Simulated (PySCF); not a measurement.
Gas-phase reaction: Br2 + 3 GeCl2 ⇌ GeBr2 + 2 GeCl3

Method: PySCF energies plus ideal-gas RRHO corrections (1 bar). † marks an energy on the PBE0/def2-TZVP geometry and frequencies. Open shells (unrestricted): GeCl3 (multiplicity 2); the rest are closed-shell singlets. B3LYP is the form with VWN-RPA correlation. Br, Ge: all electrons, no relativistic terms. GeCl3: computed as isolated molecules; such fragments, hydroxides, amides, oligomers or adducts are transient or little studied in the gas. The harmonic model lacks anharmonicity and excited electronic states, which grow with temperature; levels with a mode under 35 cm⁻¹ are left out. Soft modes under 120 cm⁻¹ make the harmonic entropy rough for GeBr2.

ΔH° and ΔS° at 298 K: B3LYP/def2-TZVP† -67 kJ, -141 J/K; HF/def2-TZVP† -163 kJ, -141 J/K; M06-2X/def2-TZVP† -144 kJ, -141 J/K; PBE0/def2-SVP† -122 kJ, -141 J/K; ωB97X-V/def2-TZVP† -108 kJ, -141 J/K.

Q: With the heat capacities included, give log10 K (1 bar) at 500, 600, 1000, 1600, 1800 K from B3LYP/def2-TZVP†, HF/def2-TZVP†, M06-2X/def2-TZVP†, PBE0/def2-SVP†, ωB97X-V/def2-TZVP†.

A: 
```tsv
T (K)	B3LYP/def2-TZVP†	HF/def2-TZVP†	M06-2X/def2-TZVP†	PBE0/def2-SVP†	ωB97X-V/def2-TZVP†
500	-0.3	9.7	7.7	5.4	4.0
600	-1.4	7.0	5.3	3.4	2.2
1000	-3.6	1.5	0.5	-0.7	-1.4
1600	-4.6	-1.5	-2.1	-2.8	-3.3
1800	-4.8	-2.0	-2.6	-3.2	-3.6
```
